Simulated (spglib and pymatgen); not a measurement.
A powder of BeGeP₂ is tetragonal.

Simulated powder pattern, Cu Kα1, λ = 1.54056 Å (kinematic, ideal powder, no thermal factors, no anomalous dispersion; the 18 strongest lines at most, above 1 %, up to 2θ = 90°):

```
2θ (°)  I/Imax (%)
------  ----------
19.12           52
29.80          100
31.01           25
39.82           26
47.03          7.7
47.13           11
49.63           43
49.72           21
53.75          7.0
58.88           13
59.05           26
59.68          5.3
70.92          6.1
72.96          6.3
76.01          3.7
80.60           10
80.75          5.0
81.29          4.2
```

Question: Index the lines and give the lattice centring and cell parameters.

Answer: Centring I, a = b = 5.182 Å, c = 10.402 Å, α = β = γ = 90.00°. Lines: 19.12° (101), 29.80° (112), 31.01° (103), 39.82° (211), 47.03° (105), 47.13° (213), 49.63° (204), 49.72° (220), 53.75° (301), 58.88° (116), 59.05° (312), 59.68° (215), 70.92° (323), 72.96° (400), 76.01° (217), 80.60° (316), 80.75° (332), 81.29° (325). The structure behind the pattern has space group I-42d (No. 122); the lines alone need not fix it.

The structure is the DFT-relaxed one (GGA, GGA+U or r2SCAN) of Materials Project entry mp-1013527. (spglib and pymatgen; tolerance 0.01 Å.)
